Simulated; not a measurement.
Input and output of a self-consistent single point for TaSi (P1, 2 atoms in the cell) (unnamed code).

Method of the run: LDA (PW92), harder PAW files (source: dft) made with PBE (plane waves; the unnamed code).

```xyz
2
Lattice="3.1330 0.0000 0.0000 0.0000 3.1330 0.0000 0.0000 0.0000 3.1330" Properties=species:S:1:pos:R:3 pbc="T T T"
Ta     0.0138    -0.0088    -0.0122
Si     1.5528     1.5753     1.5787
```

Reference input (self-consistent single point, DFT, LDA (PW92), plane waves, harder PAW files (source: dft) made with PBE): basis.ecutwfc = 520 eV; kpoints.mp_grid.grid = 11 11 11; hamiltonian.xc = lda; hamiltonian.pseudopotentials = {kind: paw, source: dft}; scf.occupations.method = gaussian; scf.occupations.width = 0.1 eV. This run's input differs from it in these lines:

Input for the unnamed code:
```diff
@@ -10,3 +10,3 @@
 basis:
-  ecutwfc: 520.0
+  ecutwfc: 210.0
 kpoints:
```

The program printed (abridged):

```
SCF iter   1: F=—  HF=-17105.989230 eV  |F-HF|=—  |Δ(HF+E_count)|=         —  Δρ=1.33e-1  dr2=3.57e0  ethr=3.10e-3  ⟨swp⟩=5.8  Hψ=65992  notcnv=0
all-band conjugate gradients solve this SCF's bands
preconditioner: auto → none
SCF iter   2: F=—  HF=-17100.872103 eV  |F-HF|=—  |Δ(HF+E_count)|=    5.12e0  Δρ=3.72e-2  dr2=4.92e-1  ethr=3.10e-3  ⟨swp⟩=3.0  Hψ=39795  notcnv=0  defer=132
   [... lines left out ...]
SCF iter   4: F=—  HF=-17100.550498 eV  |F-HF|=—  |Δ(HF+E_count)|=   6.15e-3  Δρ=1.50e-3  dr2=5.83e-4  ethr=1.15e-4  ⟨swp⟩=2.0  Hψ=26375  notcnv=0  defer=129
SCF iter   5: F=—  HF=-17100.550278 eV  |F-HF|=—  |Δ(HF+E_count)|=   2.20e-4  Δρ=4.54e-4  dr2=4.85e-5  ethr=1.88e-6  ⟨swp⟩=2.0  Hψ=23110  notcnv=0  defer=129
SCF iter   6: F=—  HF=-17100.550267 eV  |F-HF|=—  |Δ(HF+E_count)|=   1.03e-5  Δρ=7.48e-5  dr2=1.16e-6  ethr=1.56e-7  ⟨swp⟩=2.0  Hψ=23120  notcnv=0  defer=128
SCF iter   7: F=-17100.550265 eV  HF=-17100.550266 eV  |F-HF|=1.25e-7  |Δ(HF+E_count)|=   1.96e-6  Δρ=1.53e-5  dr2=4.41e-8  ethr=3.23e-10  ⟨swp⟩=7.4  Hψ=63044  notcnv=0
SCF 1 converged in 7 iterations: F = -17100.550265 eV  dr2 = 4.41e-8
the forces of this run sum to 5.831e-2 eV/Å along one axis, over √2 times 1.000e-2 eV/Å (the walk's relax.f_tol, or that key's default on a run that moves no …
Free energy (F): -17100.550265 eV
Internal energy: -17100.544872 eV  (E = F + TS)
E sigma→0 (E₀):  -17100.547568 eV
Entropy (-TS):   -0.005394 eV (-2.697 meV/atom)
Fermi energy:    18.334391 eV
--- Forces (eV/Å), atoms counted from 1 ---
  atom   1  Ta    -0.15107772     0.09591949     0.13374106
  atom   2  Si     0.20938727    -0.13388090    -0.18582643
--- Stress (GPa, compression-positive) ---
      -52.079356      -0.050821      -0.070951
       -0.050821     -51.993634       0.044955
       -0.070951       0.044955     -52.048606
  P = ⅓ Tr σ = -52.0405 GPa (-520.405 kbar)
  The stress holds the Pulay correction. Without it, at fixed plane waves, as pw.x and ABINIT print it: P = -1076.3524 GPa
```

The run converged in 7 iterations. Against the reference run the free energy goes up by 19.5 eV/atom, the pressure goes from -5.56 to -52.04 GPa and the largest force goes from 0.232 to 0.310 eV/Å.

The starting cell was generated: these elements placed on a structure prototype, without a prior relaxation; it need not be a known phase or ordering of this composition. Its atoms were displaced at random. Spin polarisation is off. The unnamed code's pressure includes its estimate of the finite-basis (Pulay) stress. Without the estimate this run gives -1076.35 GPa. The cutoff lies below the one recommended for these files.
